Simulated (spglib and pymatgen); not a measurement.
# CsNb(PO₄)₂: one structure

Space group C2/m (No. 12); a = 8.7413 Å, b = 5.2614 Å, c = 8.7736 Å, α = γ = 90.00°, β = 93.41°

```json
[
 {"atom": "Cs", "site": "2a", "symmetry": "2/m", "x": "0.0000", "y": "0.0000", "z": "0.0000"},
 {"atom": "Nb", "site": "2c", "symmetry": "2/m", "x": "0.5000", "y": "0.5000", "z": "0.5000"},
 {"atom": "P", "site": "4i", "symmetry": "m", "x": "0.1434", "y": "0.5000", "z": "0.3047"},
 {"atom": "O", "site": "8j", "symmetry": "1", "x": "0.0482", "y": "0.2653", "z": "0.3482"},
 {"atom": "O", "site": "4i", "symmetry": "m", "x": "0.2132", "y": "0.0000", "z": "0.5818"},
 {"atom": "O", "site": "4i", "symmetry": "m", "x": "0.1798", "y": "0.5000", "z": "0.1433"}
]
```

Task: Which lines does a powder of this crystal give with neutron radiation (λ = 1.5401 Å)?

Result: Simulated powder pattern, neutron, λ = 1.5401 Å (kinematic, ideal powder, no thermal factors, coherent scattering alone; the 30 strongest lines at most, above 1 %, up to 2θ = 90°):

```csv
2θ (°),d (Å),I/Imax (%),hkl
10.09,8.758,100,(001)
21.88,4.058,62,(-1 1 1)
22.19,4.001,14,(-2 0 1)
22.44,3.957,30,(111)
23.29,3.816,43,(201)
27.94,3.190,39,(-1 1 2)
28.83,3.093,13,(112)
35.22,2.546,23,(310)
39.97,2.253,21,(220)
44.61,2.029,32,(-2 2 2)
45.45,1.994,12,(-1 1 4)
46.41,1.954,15,(023)
47.61,1.908,37,(402)
50.34,1.811,13,(-2 2 3)
54.18,1.691,15,(-1 3 1)
55.16,1.663,13,(-4 2 1)
57.11,1.611,13,(511)
57.74,1.595,27,(-2 2 4)
57.84,1.592,15,(-4 2 2)
59.72,1.547,20,(224)
61.69,1.502,13,(330)
71.67,1.315,27,(040)
72.39,1.304,16,(424)
74.46,1.273,12,(620)
76.72,1.241,30,(-4 2 5)
76.81,1.240,21,(-6 2 2)
78.44,1.218,14,(531)
79.40,1.205,16,(622)
81.13,1.184,14,(207)
85.93,1.130,23,(027)
```

Structure: Materials Project mp-555286, relaxed with DFT. Worked out with spglib and pymatgen to 0.01 Å.
